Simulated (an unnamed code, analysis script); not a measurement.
Records of electronic-structure calculations.

```
Stoner picture of MnAu4
1.0
    -3.26528    3.26528    2.00106
     3.26528   -3.26528    2.00106
     3.26528    3.26528   -2.00106
Mn Au
1 4
Direct
  0.00000 0.00000 0.00000
  0.60154 0.79539 0.39693
  0.79539 0.39846 0.19384
  0.20461 0.60154 0.80616
  0.39846 0.20461 0.60307
# method: PBEsol, PAW set soft_1 (files made for PBE); collinear runs at fixed total moment and in a field on the spins (and 4 further levels or steps)
# program: the unnamed code and analysis script 1
# settings of one run: cutoff 420 eV, 11×11×11 k-mesh, Fermi-Dirac occupations, smearing width 0.05 eV
# notes: Among the fixed moments, E(M) falls 2090 meV below the state without spin and is lowest near 3.889 μB on this grid. In doubt: the program’s search for lower states was switched off, so a lower magnetic state than those reached may exist.
# state of the free run: ferromagnetic
# net moment of the free run: 4.13 μB
# energy of the free run from the state without spin: -2108 meV a cell
# lowest of the fixed moments tried: M = 3.889 μB, -2090 meV
# dM/dB between 0 and 300 T: 0.100 μB a cell per 1000 T
```

Measured cost of this study's runs, whether or not they are used above (unnamed code, MnAu4, 5 atoms, cutoff 420 eV), on shared hosts:

| run | level | k-mesh | hardware | runs | wall time |
| --- | --- | --- | --- | --- | --- |
| SCF | PBEsol, spin-polarised | 10×10×10 | 1 thread of Intel Xeon at 2.50GHz (Skylake/Cascade Lake) | 1 | 3.9 min |
| SCF, from a saved state | PBEsol, spin-polarised | 11×11×11 | 2 threads of Intel Xeon at 2.50GHz (Skylake/Cascade Lake) | 1 | 79 s |
| SCF | PBEsol | 11×11×11 | 1 thread of Intel Xeon at 2.50GHz (Skylake/Cascade Lake) | 2 | 1.9 to 2 min each |
| SCF | PBEsol, spin-polarised | 11×11×11 | 1 thread of Intel Xeon at 2.50GHz (Skylake/Cascade Lake) | 12 | 3.7 to 8.7 min each |
| SCF (stopped at its time limit) | PBEsol, spin-polarised | 11×11×11 | 1 thread of Intel Xeon at 2.50GHz (Skylake/Cascade Lake) | 1 | 20 min |

Each time is that of one step. Some steps read the files of earlier runs, which need not all be listed here.

[Logs and program files are shortened in this print: banners, set-up blocks, solver, clock and traceback lines can be left out without a mark of their own.]

[Logs are printed without paths, hosts, clocks, repeated set-up lines and the standing remarks that a program may print on its own settings, such as how far it seeks lower states.]

[Hosts, paths, dates, database ids (printed as entryN), source tags and the programs' standing remarks are cut or masked in the printed files.]
